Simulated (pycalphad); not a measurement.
Computed with pycalphad from the COST 507 light-alloy database (1999), at 1 atm. The database dates from 1999; later assessments differ in places, in temperatures and in the compounds included. Diffusion is slow at the low end, where real alloys seldom reach equilibrium.

## Cu-0.7394Ni (wt.%): equilibrium cooling sequence

| T (K) | phases above | phases below |
|---|---|---|
| 1362.7 | LIQUID | FCC_A1 + LIQUID |
| 1361.0 | FCC_A1 + LIQUID | FCC_A1 |

Changes were sought between steps of 25 K, so a narrower field can be missed.

FCC_A1 is fcc.
